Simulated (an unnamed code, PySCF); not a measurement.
This triplet is an excited state, 1.79 eV above the relaxed singlet at the level frozen-core CCSD(T)/cc-pVTZ // B3LYP-D3(BJ)/def2-TZVP (unnamed code).

B3LYP has the VWN-RPA correlation part, as in Gaussian. 

**CH3ClGe, SMILES `[CH3][Ge][Cl]` (excited triplet) (charge 0, multiplicity 3)**

Level of theory: B3LYP-D3(BJ)/def2-TZVP (PySCF).

```json
{
  "highest_occupied_spin_orbital": "-4.59 eV",
  "dipole_moment": "2.70 D",
  "total_energy": "-2577.1799 Ha",
  "cost": "roughly 100 core-seconds"
}
```

```xyz
6

C     -0.7416    -0.0152    -0.0070
Ge     1.0518     0.9439     0.0841
Cl     2.7532    -0.4390    -0.0135
H     -0.7817    -0.6880     0.8460
H     -1.5164     0.7447     0.0456
H     -0.7653    -0.5465    -0.9552
```
Charge 0, spin multiplicity 3.
